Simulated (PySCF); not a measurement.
Gas-phase reaction: CuBr + 2 H ⇌ CuH + HBr

Energies from PySCF, thermal terms from the rigid-rotor harmonic-oscillator model, ideal gas at 1 bar. † marks an energy on the PBE0/def2-TZVP geometry and frequencies; other levels use their own. CCSD(T) freezes the core. 6-31G* has spherical d functions here. Open shells (unrestricted): H (multiplicity 2); the rest are closed-shell singlets. B3LYP is the form with VWN-RPA correlation. Br, Cu: all electrons, no relativistic terms. CCSD(T) isn't extrapolated to the basis-set limit; its ΔH°(298 K) is -271.9 kJ in def2-SVP and -302.3 kJ in def2-TZVPP. The harmonic model lacks anharmonicity and excited electronic states, which grow with temperature; levels with a mode under 35 cm⁻¹ are left out. Warning, large T1 diagnostic: CuBr, CuH (CCSD(T)/def2-TZVPP†).

ΔH° and ΔS° at 298 K: B3LYP/6-31G* -270 kJ, -82 J/K; B3LYP/def2-TZVP† -317 kJ, -83 J/K; BLYP/def2-TZVP† -329 kJ, -83 J/K; CCSD(T)/def2-TZVPP† -302 kJ, -83 J/K.

With the heat capacities included, give log10 K (1 bar) at 500, 800, 1200, 2000, 2500 K from B3LYP/6-31G*, B3LYP/def2-TZVP†, BLYP/def2-TZVP†, CCSD(T)/def2-TZVPP†.


```json
[
 {"T (K)": "500", "B3LYP/6-31G*": "23.9", "B3LYP/def2-TZVP†": "28.7", "BLYP/def2-TZVP†": "29.9", "CCSD(T)/def2-TZVPP†": "27.1"},
 {"T (K)": "800", "B3LYP/6-31G*": "13.0", "B3LYP/def2-TZVP†": "16.0", "BLYP/def2-TZVP†": "16.8", "CCSD(T)/def2-TZVPP†": "15.0"},
 {"T (K)": "1200", "B3LYP/6-31G*": "6.9", "B3LYP/def2-TZVP†": "8.9", "BLYP/def2-TZVP†": "9.4", "CCSD(T)/def2-TZVPP†": "8.2"},
 {"T (K)": "2000", "B3LYP/6-31G*": "1.9", "B3LYP/def2-TZVP†": "3.0", "BLYP/def2-TZVP†": "3.3", "CCSD(T)/def2-TZVPP†": "2.6"},
 {"T (K)": "2500", "B3LYP/6-31G*": "0.3", "B3LYP/def2-TZVP†": "1.2", "BLYP/def2-TZVP†": "1.5", "CCSD(T)/def2-TZVPP†": "0.9"}
]
```
